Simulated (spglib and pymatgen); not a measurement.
A powder of LaIn2Ni9 is tetragonal.

Simulated powder pattern, Mo Kα, λ = 0.71073 Å (kinematic, ideal powder, no thermal factors, no anomalous dispersion; the 18 strongest lines at most, above 1 %, up to 2θ = 45°):

```
2θ (°)  I/Imax (%)
------  ----------
13.83           12
15.55           24
16.25           21
16.81           18
17.69          100
19.51           29
19.66           45
20.13           82
20.32           37
20.92           13
22.06           15
26.60           11
29.87           21
30.45           19
31.11           11
31.67           12
34.01           10
35.82           14
```

Q: What lattice and cell parameters give these lines?

A: Centring P, a = 8.306 Å, b = 8.306 Å, c = 4.861 Å, α = 90.00°, β = 90.00°, γ = 90.00°. Lines: 13.83° (211), 15.55° (310), 16.25° (221), 16.81° (002), 17.69° (311), 19.51° (202), 19.66° (321), 20.13° (212), 20.32° (410), 20.92° (330), 22.06° (420), 26.60° (511), 29.87° (313), 30.45° (512), 31.11° (323), 31.67° (522), 34.01° (004), 35.82° (622). The structure behind the pattern has space group P4/mbm (No. 127); the lines alone need not fix it.

Coordinates from mp-1191038 of the Materials Project (computed, not measured). By spglib and pymatgen, symprec 0.01 Å.
